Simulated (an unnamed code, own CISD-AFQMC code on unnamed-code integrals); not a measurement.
HAlFS, SMILES `[F][Al-][SH]` (lower singlet; F–Al–S–H torsion 0°) (charge -1, multiplicity 1). This singlet lies 1.76 eV below the relaxed triplet at the level frozen-core CCSD(T)/aug-cc-pVTZ // PBE0-D3(BJ)/def2-TZVPD (unnamed code).

Cartesian coordinates (Å):
```xyz
4

F      1.4793    -0.7750    -0.1104
Al     1.0567     0.8910     0.0189
S     -1.3112     0.6112     0.0934
H     -1.2248    -0.7273    -0.0019
```
Charge -1, spin multiplicity 1.

Frozen-core correlation energies in aug-cc-pVDZ at a geometry from PBE0-D3(BJ)/def2-TZVPD, on an HF energy of -739.62229 Ha (<S^2> = 0.00, restricted and unstable towards unrestricted orbitals). Wave-function levels are from the unnamed code, the walk from an own CISD-AFQMC code on the unnamed code integrals (time step 0.005/Ha, trial state from CCSD amplitudes, largest double 0.11).

```json
[
 {"level": "MP2", "correlation energy (mHa)": "-422.5"},
 {"level": "CCSD", "correlation energy (mHa)": "-448.8"},
 {"level": "CCSD(T)", "correlation energy (mHa)": "-462.6"}
]
```

Task: What correlation energy does phaseless AFQMC give, and where does it lie among these levels?

Result: -463.9 ± 0.4 mHa (one standard error). AFQMC minus each level: MP2 -41.4 mHa, CCSD -15.1 mHa, CCSD(T) -1.3 mHa.
